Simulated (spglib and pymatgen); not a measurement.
Space group P-3m1 (No. 164); a = 4.103 Å, b = 4.103 Å, c = 6.706 Å, α = 90.00°, β = 90.00°, γ = 120.00°

| atom | site | symmetry | x | y | z |
|---|---|---|---|---|---|
| Gd | 1a | -3m. | 0.0000 | 0.0000 | 0.0000 |
| Ag | 1b | -3m. | 0.0000 | 0.0000 | 0.5000 |
| Se | 2d | 3m. | 0.3333 | 0.6667 | 0.2491 |

Task: List the strongest reflections for Cu Kα1 radiation (λ = 1.54056 Å).

Result: Simulated powder pattern, Cu Kα1, λ = 1.54056 Å (kinematic, ideal powder, no thermal factors, no anomalous dispersion; the 30 strongest lines at most, above 1 %, up to 2θ = 90°):

| 2θ (°) | I/Imax (%) | hkl |
|---|---|---|
| 13.19 | 2.8 | (0001) |
| 25.04 | 40 | (1 0 -1 0) |
| 26.56 | 3.7 | (0002) |
| 28.40 | 35 | (0 1 -1 1)+(1 0 -1 1) |
| 36.83 | 100 | (0 1 -1 2)+(1 0 -1 2) |
| 44.10 | 45 | (1 1 -2 0) |
| 48.05 | 8.1 | (1 0 -1 3)+(0 1 -1 3) |
| 51.38 | 5.6 | (2 0 -2 0) |
| 52.23 | 3.5 | (1 1 -2 2) |
| 53.29 | 5.9 | (2 0 -2 1)+(0 2 -2 1) |
| 54.71 | 7.9 | (0004) |
| 58.77 | 25 | (2 0 -2 2)+(0 2 -2 2) |
| 61.07 | 6.5 | (1 0 -1 4)+(0 1 -1 4) |
| 67.26 | 3.0 | (0 2 -2 3)+(2 0 -2 3) |
| 69.99 | 4.3 | (2 1 -3 0) |
| 71.59 | 4.9 | (1 2 -3 1)+(2 1 -3 1) |
| 72.79 | 20 | (1 1 -2 4) |
| 75.74 | 2.1 | (0 1 -1 5)+(1 0 -1 5) |
| 76.31 | 23 | (1 2 -3 2)+(2 1 -3 2) |
| 78.35 | 3.1 | (0 2 -2 4)+(2 0 -2 4) |
| 81.13 | 7.5 | (3 0 -3 0) |
| 83.99 | 3.3 | (2 1 -3 3)+(1 2 -3 3) |

Structure: Materials Project mp-1097028, relaxed with DFT. By spglib and pymatgen, symprec 0.01 Å.
